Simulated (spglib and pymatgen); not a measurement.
Sr$_{2}$IrO$_{4}$ in I4₁/acd

```cif
data_Ir8O32Sr16
_chemical_formula_sum 'Sr16 Ir8 O32'
_space_group_name_H-M_alt 'I41/acd :1'
_space_group_IT_number 142
_space_group_name_Hall 'I 4bw 2aw -1bw'
_cell_length_a 5.46508
_cell_length_b 5.46508
_cell_length_c 25.95829
_cell_angle_alpha 90.000
_cell_angle_beta 90.000
_cell_angle_gamma 90.000
loop_
_atom_site_label
_atom_site_type_symbol
_atom_site_symmetry_multiplicity
_atom_site_Wyckoff_symbol
_atom_site_fract_x
_atom_site_fract_y
_atom_site_fract_z
_atom_site_occupancy
Sr1 Sr 16 d 0.00000 0.00000 0.17533 1
Ir1 Ir 8 a 0.00000 0.00000 0.00000 1
O1 O 16 d 0.00000 0.00000 0.07960 1
O2 O 16 f 0.19252 0.19252 0.25000 1
```

Problem. Decompose the zone-centre vibrations into irreducible representations and say which are IR or Raman active.

Solution. Point group 4/mmm, 28 atoms in the primitive cell, 84 modes. Γ = 3A1g + 4A2g + 5B1g + 4B2g + 13Eg + 4A1u + 5A2u + 4B1u + 3B2u + 13Eu. Acoustic: A2u + Eu. IR active: 4A2u + 12Eu. Raman active: 3A1g + 5B1g + 4B2g + 13Eg. Silent: 4A2g + 4A1u + 4B1u + 3B2u. (Labels as in phonopy's character tables, standard setting.)

The structure is the DFT-relaxed one (GGA, GGA+U or r2SCAN) of Materials Project entry mp-4998. By spglib and pymatgen, symprec 0.01 Å.
